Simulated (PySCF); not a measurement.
Gas-phase reaction: 2 C3H8 + H2 = 6 CH3

Method: PySCF energies (xtb for GFN2) plus ideal-gas RRHO corrections (1 bar). 'Table' is the NASA 1993 thermochemical table (part measured, part estimated). † marks an energy on the PBE0/def2-TZVP geometry and frequencies; other levels use their own. CCSD(T) freezes the core. Open shells (unrestricted): CH3 (multiplicity 2); the rest are closed-shell singlets. GFN2 has no spin-polarisation term. B3LYP is the form with VWN-RPA correlation. CCSD(T) isn't extrapolated to the basis-set limit; its ΔH°(298 K) is 1073.4 kJ in def2-SVP and 1063.2 kJ in def2-TZVPP. The harmonic model lacks anharmonicity and excited electronic states, which grow with temperature; levels with a mode under 35 cm⁻¹ are left out. Internal rotation in C3H8 is treated as a harmonic vibration of one conformer, which makes the entropy rough.

log10 K (1 bar standard state):

```json
[
 {"T (K)": "500", "table": "-88.0", "B3LYP/def2-TZVP†": "-78.6", "BLYP/def2-TZVP†": "-77.0", "CCSD(T)/def2-SVP†": "-85.7", "GFN2-xTB": "-132.1"},
 {"T (K)": "800", "table": "-44.9", "B3LYP/def2-TZVP†": "-38.8", "BLYP/def2-TZVP†": "-37.8", "CCSD(T)/def2-SVP†": "-43.2", "GFN2-xTB": "-72.2"},
 {"T (K)": "1000", "table": "-30.6", "B3LYP/def2-TZVP†": "-25.6", "BLYP/def2-TZVP†": "-24.8", "CCSD(T)/def2-SVP†": "-29.1", "GFN2-xTB": "-52.3"},
 {"T (K)": "1200", "table": "-21.2", "B3LYP/def2-TZVP†": "-16.8", "BLYP/def2-TZVP†": "-16.2", "CCSD(T)/def2-SVP†": "-19.8", "GFN2-xTB": "-39.0"},
 {"T (K)": "1800", "table": "-5.5", "B3LYP/def2-TZVP†": "-2.5", "BLYP/def2-TZVP†": "-2.0", "CCSD(T)/def2-SVP†": "-4.4", "GFN2-xTB": "-17.2"}
]
```
Ten kJ in ΔG° is worth 1.04 decades in K at 500 K and 0.29 at 1800 K.
